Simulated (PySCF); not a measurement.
HMoO, neutral, multiplicity 6. Atoms are numbered in the order given.

```xyz
3

Mo     0.0044    -0.3491     0.0000
O     -0.1143     1.5746     0.0000
H      0.7289     2.0648     0.0000
```
Charge 0, spin multiplicity 6.

Geometry optimised at PBE-D3(BJ)/def2-TZVPD. The multiplicity is an assumed one; other spin states were not compared. The def2 effective core potentials stand for the cores of Mo; spin–orbit coupling is left out.

Level of theory: TDA-PBE0/def2-TZVPD in PySCF 2.14.0.

Vertical excitations. 

```json
[
 {"state": "root 1", "energy (eV)": "1.42", "λ (nm)": "873", "f": "0.004", "main pairs": "α HOMO→LUMO 97 %"},
 {"state": "root 2", "energy (eV)": "1.88", "λ (nm)": "660", "f": "0.007", "main pairs": "α HOMO−2→LUMO 83 %, α HOMO−1→LUMO 14 %"},
 {"state": "root 3", "energy (eV)": "2.26", "λ (nm)": "548", "f": "0.030", "main pairs": "α HOMO−1→LUMO 79 %, α HOMO−2→LUMO 14 %"},
 {"state": "root 4", "energy (eV)": "2.41", "λ (nm)": "514", "f": "0.000", "main pairs": "α HOMO−3→LUMO 98 %"},
 {"state": "root 5", "energy (eV)": "2.42", "λ (nm)": "512", "f": "0.002", "main pairs": "α HOMO−4→LUMO 95 %"},
 {"state": "root 6", "energy (eV)": "3.38", "λ (nm)": "367", "f": "0.000", "main pairs": "α HOMO→LUMO+1 98 %"},
 {"state": "root 7", "energy (eV)": "3.62", "λ (nm)": "343", "f": "0.015", "main pairs": "α HOMO→LUMO+2 75 %, α HOMO−2→LUMO+1 17 %"},
 {"state": "root 8", "energy (eV)": "3.94", "λ (nm)": "315", "f": "0.151", "main pairs": "α HOMO−1→LUMO+1 80 %"},
 {"state": "root 9", "energy (eV)": "4.00", "λ (nm)": "310", "f": "0.063", "main pairs": "α HOMO−1→LUMO+2 52 %, α HOMO−2→LUMO+2 40 %"},
 {"state": "root 10", "energy (eV)": "4.09", "λ (nm)": "303", "f": "0.077", "main pairs": "α HOMO−2→LUMO+1 77 %, α HOMO→LUMO+2 14 %"}
]
```
Unrestricted roots are not spin-pure.
